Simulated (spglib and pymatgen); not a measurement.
# Y5Si3C: one structure

```yaml
crystal:
  lattice:
    - [8.45045, 0.00000, 0.00000]
    - [-4.22522, 7.31830, 0.00000]
    - [0.00000, 0.00000, 6.46667]
  atoms:
    - { symbol: Y, position: [0.33333, 0.66667, 0.50000] }
    - { symbol: Y, position: [0.66667, 0.33333, 0.50000] }
    - { symbol: Y, position: [0.66667, 0.33333, 0.00000] }
    - { symbol: Y, position: [0.33333, 0.66667, 0.00000] }
    - { symbol: Y, position: [0.77648, 0.00000, 0.25000] }
    - { symbol: Y, position: [0.22352, 0.00000, 0.75000] }
    - { symbol: Y, position: [0.77648, 0.77648, 0.75000] }
    - { symbol: Y, position: [0.22352, 0.22352, 0.25000] }
    - { symbol: Y, position: [0.00000, 0.77648, 0.25000] }
    - { symbol: Y, position: [0.00000, 0.22352, 0.75000] }
    - { symbol: Si, position: [0.40898, 0.00000, 0.25000] }
    - { symbol: Si, position: [0.59102, 0.00000, 0.75000] }
    - { symbol: Si, position: [0.40898, 0.40898, 0.75000] }
    - { symbol: Si, position: [0.59102, 0.59102, 0.25000] }
    - { symbol: Si, position: [0.00000, 0.40898, 0.25000] }
    - { symbol: Si, position: [0.00000, 0.59102, 0.75000] }
    - { symbol: C, position: [0.00000, 0.00000, 0.50000] }
    - { symbol: C, position: [0.00000, 0.00000, 0.00000] }
```

Question: Give the reciprocal lattice vectors (with 2π) and the volume of the Brillouin zone.

Answer: rows in 1/Å:
```
0.7435  0.4293  0.0000
0.0000  0.8586  0.0000
0.0000  0.0000  0.9716
```

Zone volume 0.6203 Å⁻³.

Question: Reduce the Γ-centred 3×3×4 Monkhorst–Pack mesh by symmetry and time reversal: how many points are left?

Answer: 9 of 36.

Structure: Materials Project mp-1188646, relaxed with DFT. By spglib and pymatgen, symprec 0.01 Å.
